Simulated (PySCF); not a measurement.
Gas-phase reaction: 2 AlH2Cl + 2 HCl → Al2H6 + 2 Cl2

Method: PySCF energies plus ideal-gas RRHO corrections (1 bar). † marks an energy on the PBE0/def2-TZVP geometry and frequencies; other levels use their own. MP2 and CCSD(T) freeze the core. All species are closed-shell singlets. AlH2Cl, Al2H6: computed as isolated molecules; such fragments, hydroxides, amides, oligomers or adducts are transient or little studied in the gas. MP2 isn't extrapolated to the basis-set limit; its ΔH°(298 K) is 607.6 kJ in def2-SVP and 573.5 kJ in def2-TZVPP. CCSD(T) isn't extrapolated to the basis-set limit; its ΔH°(298 K) is 573.9 kJ in def2-SVP and 546.0 kJ in def2-TZVPP. The harmonic model lacks anharmonicity and excited electronic states, which grow with temperature; levels with a mode under 35 cm⁻¹ are left out.

ΔH° and ΔS° at 298 K: BLYP/def2-TZVP† 506 kJ, -159 J/K; CCSD(T)/def2-SVP† 574 kJ, -159 J/K; MP2/def2-SVP† 608 kJ, -159 J/K; PBE/def2-SVP 513 kJ, -156 J/K.

**Question.** With the heat capacities included, give log10 K (1 bar) at 600, 1000, 1600, 1800, 2000 K from BLYP/def2-TZVP†, CCSD(T)/def2-SVP†, MP2/def2-SVP†, PBE/def2-SVP.

**Answer.** 
```tsv
T (K)	BLYP/def2-TZVP†	CCSD(T)/def2-SVP†	MP2/def2-SVP†	PBE/def2-SVP
600	-52.4	-58.3	-61.2	-52.8
1000	-34.7	-38.2	-40.0	-34.9
1600	-24.6	-26.8	-27.9	-24.6
1800	-22.7	-24.6	-25.6	-22.6
2000	-21.1	-22.9	-23.8	-21.1
```
